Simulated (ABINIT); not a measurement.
An input for ABINIT 10.8.3 (CdTe (F-43m)):

```
acell 3*1.0 Angstrom
rprim 
  0.000000000000 3.240000000000 3.240000000000
  3.240000000000 0.000000000000 3.240000000000
  3.240000000000 3.240000000000 0.000000000000
ntypat 2
znucl 48 52
natom 2
typat 1 2
xred 
  0.000000000000 0.000000000000 0.000000000000
  0.250000000000 0.250000000000 0.250000000000
pp_dirpath "pseudos"
pseudos "Cd.upf, Te.upf"
ecut 47
ngkpt 4 4 4
nshiftk 1
shiftk 0 0 0
kptopt 1
chksymbreak 0
istwfk *1
occopt 1
irdwfk 1
optdriver 3
nband 40
ecuteps 7
inclvkb 2
awtr 1
symchi 1
gwcomp 1
gwencomp 2
indata_prefix "in"
outdata_prefix "out"
tmpdata_prefix "tmp"
```

```sh
OMP_NUM_THREADS=1 mpirun -n 8 abinit run.abi > log
```

**Question.** Estimate wall time and host memory on 8 MPI ranks of Arm Neoverse N1, shared host.

It took 2 min; on shared hardware allow 59 s to 3.9 min. Peak host memory was 2.9 GiB.

[Paths, hosts, dates, memory and timing lines, banners, echoed tables and standing remarks are left out of the program output.]

[Logs are printed without paths, hosts, clocks, repeated set-up lines and the standing remarks that a program may print on its own settings, such as how far it seeks lower states.]

[Runs of the session that timed out or met a known fault of the program may be left out.]

[Hosts, paths, dates, database ids (printed as entryN), source tags and the programs' standing remarks are cut or masked in the printed files.]

[G0W0 gaps are taken among the corrected bands and points alone; a level outside them can change the order at an edge.]

[Where the unnamed code stands beside ABINIT at settings called matched, ABINIT's density can come from a denser mesh and the files from another edition; pairs whose starting gaps differed by over 0.03 eV were left out, so agreement reads better than it is.]
